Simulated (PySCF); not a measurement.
Gas-phase reaction: 2 NH + 3 SiH2Cl → 2 H2SiNH + SiCl + 2 HCl

Energies from PySCF (xtb for GFN2), thermal terms from the rigid-rotor harmonic-oscillator model, ideal gas at 1 bar. † marks an energy on the PBE0/def2-TZVP geometry and frequencies; other levels use their own. 6-31G* has spherical d functions here. Open shells (unrestricted): NH (multiplicity 3), SiH2Cl (multiplicity 2), SiCl (multiplicity 2, electronic degeneracy 4); the rest are closed-shell singlets. GFN2 has no spin-polarisation term. Spin-orbit splitting is ignored; it lowers the true energy and changes the entropy of SiCl. B3LYP is the form with VWN-RPA correlation. SiH2Cl, H2SiNH: computed as isolated molecules; such fragments, hydroxides, amides, oligomers or adducts are transient or little studied in the gas. The harmonic model lacks anharmonicity and excited electronic states, which grow with temperature; levels with a mode under 35 cm⁻¹ are left out.

ΔH° and ΔS° at 298 K: B3LYP/6-31G* -425 kJ, -46 J/K; GFN2-xTB -1096 kJ, -45 J/K; HF/def2-TZVP† -24 kJ, -45 J/K.

**Question.** With the heat capacities included, give log10 K (1 bar) at 1000, 1200, 1800, 2000, 2500 K from B3LYP/6-31G*, GFN2-xTB, HF/def2-TZVP†.

**Answer.** 
```csv
T (K),B3LYP/6-31G*,GFN2-xTB,HF/def2-TZVP†
1000,19.6,54.7,-1.2
1200,15.9,45.1,-1.5
1800,9.7,29.1,-1.9
2000,8.4,25.9,-2.0
2500,6.2,20.2,-2.1
```
